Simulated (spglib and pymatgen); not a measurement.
Space group Pnma (No. 62); a = 6.7932 Å, b = 4.2555 Å, c = 7.5562 Å, α = β = γ = 90.00°

```json
[
 {"atom": "Er", "site": "4c", "symmetry": ".m.", "x": "0.0055", "y": "0.2500", "z": "0.3074"},
 {"atom": "Ge", "site": "4c", "symmetry": ".m.", "x": "0.2094", "y": "0.7500", "z": "0.1117"},
 {"atom": "Ir", "site": "4c", "symmetry": ".m.", "x": "0.1599", "y": "0.2500", "z": "0.9354"}
]
```

In the conventional cell, repeated periodically, the Ir atom at (0.1599, 0.2500, 0.9354) of the first cell is replaced by Sc; no atom relaxes.

Task: Which space group has the crystal after this change?

Result: Monoclinic, point group m (order 2, from 8), Pearson symbol mP12. Sites in one of the equivalent settings:

Space group Pm (No. 6); a = 6.7932 Å, b = 4.2555 Å, c = 7.5562 Å, α = β = γ = 90.00°

```csv
atom,site,symmetry,x,y,z
Er,1b,m,0.4945,0.5000,0.8074
Er,1a,m,0.5055,0.0000,0.1926
Er,1a,m,0.0055,0.0000,0.3074
Er,1b,m,0.9945,0.5000,0.6926
Ge,1a,m,0.7906,0.0000,0.8883
Ge,1b,m,0.2094,0.5000,0.1117
Ge,1b,m,0.7094,0.5000,0.3883
Ge,1a,m,0.2906,0.0000,0.6117
Ir,1a,m,0.6599,0.0000,0.5646
Ir,1b,m,0.3401,0.5000,0.4354
Ir,1b,m,0.8401,0.5000,0.0646
Sc,1a,m,0.1599,0.0000,0.9354
```

Structure: Materials Project mp-21153, relaxed with DFT. Worked out with spglib and pymatgen to 0.01 Å.
